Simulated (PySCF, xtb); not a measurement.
C2H2BFO2, SMILES B1(F)OCC1=O.

GFN2-xTB (xtb) at its own geometry gives an orbital gap of 2.59 eV and a dipole moment of 2.08 D.

Geometry optimised at B3LYP-D3(BJ)/def2-SVP. This is a generated structure with no PubChem entry under its InChIKey; it may be hypothetical.

Problem. What does ωB97X/def2-TZVP in PySCF give? (Estimate from the structure and the level; the computed values follow.)

Solution. gap 9.98 eV (levels -9.99 and -0.01 eV), dipole 1.87 D.
